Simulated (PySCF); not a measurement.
Gas-phase reaction: trisilylamine + SiO2 + O = (H2SiO)3 + HSiNH2

Computed with PySCF and rigid-rotor harmonic-oscillator thermochemistry at 1 bar. † marks an energy on the PBE0/def2-TZVP geometry and frequencies; other levels use their own. MP2 freezes the core. 6-31G* has spherical d functions here. Open shells (unrestricted): O (multiplicity 3, electronic degeneracy 9); the rest are closed-shell singlets. Spin-orbit splitting is ignored; it lowers the true energy and changes the entropy of O. (H2SiO)3, HSiNH2: computed as isolated molecules; such fragments, hydroxides, amides, oligomers or adducts are transient or little studied in the gas. MP2 isn't extrapolated to the basis-set limit; its ΔH°(298 K) is -905.0 kJ in def2-SVP and -966.2 kJ in def2-TZVPP. The harmonic model lacks anharmonicity and excited electronic states, which grow with temperature; levels with a mode under 35 cm⁻¹ are left out. Internal rotation in trisilylamine, HSiNH2 is treated as a harmonic vibration of one conformer, which makes the entropy rough. Soft modes under 120 cm⁻¹ make the harmonic entropy rough for (H2SiO)3.

| level | ΔE electronic, kJ | ΔH°(298 K), kJ | ΔS°(298 K), J/K | ΔG°(2000 K), kJ |
|---|---|---|---|---|
| HF/6-31G* | -831 | -804 | -158 | -463 |
| M06-2X/def2-TZVP† | -1043 | -1017 | -163 | -667 |
| MP2/def2-SVP† | -931 | -905 | -163 | -556 |
| MP2/def2-TZVPP† | -992 | -966 | -163 | -617 |
| PBE/def2-SVP | -961 | -936 | -163 | -587 |
| PBE/def2-TZVP† | -966 | -940 | -163 | -590 |
| PBE0/def2-SVP† | -972 | -946 | -163 | -596 |
| PBE0/def2-TZVP | -985 | -959 | -163 | -609 |
| LDA/def2-TZVP† | -1114 | -1088 | -163 | -739 |
ΔH° is lowest at LDA/def2-TZVP† and highest at HF/6-31G*. No reference value is set beside these.
